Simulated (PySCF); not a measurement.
Gas-phase reaction: 4 AlCl₂OH = 2 AlCl₃.H₂O + Al₂O₂ + Cl₂

Energies from PySCF (xtb for GFN2), thermal terms from the rigid-rotor harmonic-oscillator model, ideal gas at 1 bar. † marks an energy on the PBE0/def2-TZVP geometry and frequencies; other levels use their own. MP2 freezes the core. 6-31G* has spherical d functions here. All species are closed-shell singlets. B3LYP is the form with VWN-RPA correlation. Adducts (AlCl₃.H₂O) have no counterpoise correction, and HF, PBE, BLYP, B3LYP and PBE0 lack dispersion. AlCl₂OH, AlCl₃.H₂O: computed as isolated molecules; such fragments, hydroxides, amides, oligomers or adducts are transient or little studied in the gas. MP2 isn't extrapolated to the basis-set limit. Strong static correlation: Al₂O₂. Warning, point group unlike the PBE0 one: AlCl₂OH (GFN2-xTB).

```csv
level,"ΔH°(298 K), kJ"
B3LYP/6-31G*,608
BLYP/def2-TZVP†,…
GFN2-xTB,773
MP2/def2-TZVPP†,…
PBE/def2-TZVP†,…
PBE0/def2-SVP†,…
PBE0/def2-TZVP,654
LDA/def2-TZVP†,556
ωB97X-V/def2-TZVP†,714
```

### Question
Some entries are withheld; supply them.

### Answer

- BLYP/def2-TZVP†, ΔH°(298 K), kJ: 616
- MP2/def2-TZVPP†, ΔH°(298 K), kJ: 660
- PBE/def2-TZVP†, ΔH°(298 K), kJ: 594
- PBE0/def2-SVP†, ΔH°(298 K), kJ: 640
